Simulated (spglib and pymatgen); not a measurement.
An unreduced description of a crystal follows.

```cif
data_Li4Si6Sm4
_chemical_formula_sum 'Li4 Si6 Sm4'
_space_group_name_H-M_alt 'P 1'
_space_group_IT_number 1
_cell_length_a 11.59095
_cell_length_b 9.41098
_cell_length_c 9.41098
_cell_angle_alpha 26.734
_cell_angle_beta 136.480
_cell_angle_gamma 144.284
loop_
_space_group_symop_operation_xyz
  'x, y, z'
loop_
_atom_site_label
_atom_site_type_symbol
_atom_site_fract_x
_atom_site_fract_y
_atom_site_fract_z
_atom_site_occupancy
Li1 Li 0.77540 0.96581 0.54815 1
Li2 Li 0.89370 0.46227 0.92631 1
Li3 Li 0.39370 0.58411 0.54815 1
Li4 Li 0.27540 0.84397 0.92631 1
Si1 Si 0.58455 0.24436 0.01755 1
Si2 Si 0.08455 0.18372 0.45691 1
Si3 Si 0.90958 0.23116 0.67932 1
Si4 Si 0.75952 0.19692 0.79514 1
Si5 Si 0.40958 0.84698 0.79514 1
Si6 Si 0.25952 0.58110 0.67932 1
Sm1 Sm 0.08455 0.01642 0.28961 1
Sm2 Sm 0.08455 0.80607 0.07926 1
Sm3 Sm 0.58455 0.41166 0.18485 1
Sm4 Sm 0.58455 0.62201 0.39520 1
```

Task: Find the space group, the conventional cell and the occupied Wyckoff positions.

Result: Orthorhombic, point group mmm, Pearson symbol oS28; the primitive cell holds 14 atoms. Sites, in one of the equivalent choices of origin:

Space group Cmcm (No. 63); a = 4.351 Å, b = 18.312 Å, c = 6.766 Å, α = β = γ = 90.00°

```json
[
 {"atom": "Li", "site": "8f", "symmetry": "m..", "x": "0.0000", "y": "0.1891", "z": "0.5591"},
 {"atom": "Sm", "site": "4c", "symmetry": "m2m", "x": "0.0000", "y": "0.4476", "z": "0.2500"},
 {"atom": "Sm", "site": "4c", "symmetry": "m2m", "x": "0.0000", "y": "0.6580", "z": "0.2500"},
 {"atom": "Si", "site": "8f", "symmetry": "m..", "x": "0.0000", "y": "0.0579", "z": "0.0750"},
 {"atom": "Si", "site": "4c", "symmetry": "m2m", "x": "0.0000", "y": "0.2803", "z": "0.2500"}
]
```

Coordinates from mp-1210778 of the Materials Project (computed, not measured). Analysis: spglib and pymatgen, 0.01 Å.
